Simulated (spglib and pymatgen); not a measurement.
**YFe$_{2}$: one structure**

A powder of YFe2 is cubic.

Simulated powder pattern, Cu Kα, λ = 1.54184 Å (kinematic, ideal powder, no thermal factors, no anomalous dispersion; the 18 strongest lines at most, above 1 %, up to 2θ = 90°):

| 2θ (°) | I/Imax (%) |
|---|---|
| 34.52 | 43 |
| 40.72 | 100 |
| 42.62 | 27 |
| 61.85 | 15 |
| 66.06 | 30 |
| 72.80 | 23 |
| 83.13 | 6.8 |
| 86.92 | 10 |
| 88.19 | 8.2 |

Q: What lattice and cell parameters give these lines?

A: With 1/d² = (h² + k² + l²)/a², the values of sin²θ stand in the ratios 8 : 11 : 12 : 24 : 27 : 32 : 40 : 43 : 44. Centring F, a = 7.3492 Å, b = 7.3492 Å, c = 7.3492 Å, α = 90.00°, β = 90.00°, γ = 90.00°. Lines: 34.52° (220), 40.72° (311), 42.62° (222), 61.85° (422), 66.06° (511)+(333), 72.80° (440), 83.13° (620), 86.92° (533), 88.19° (622). The structure behind the pattern has space group Fd-3m, origin choice 1 (No. 227); the lines alone need not fix it.

Coordinates from mp-1570 of the Materials Project (computed, not measured). Worked out with spglib and pymatgen to 0.01 Å.
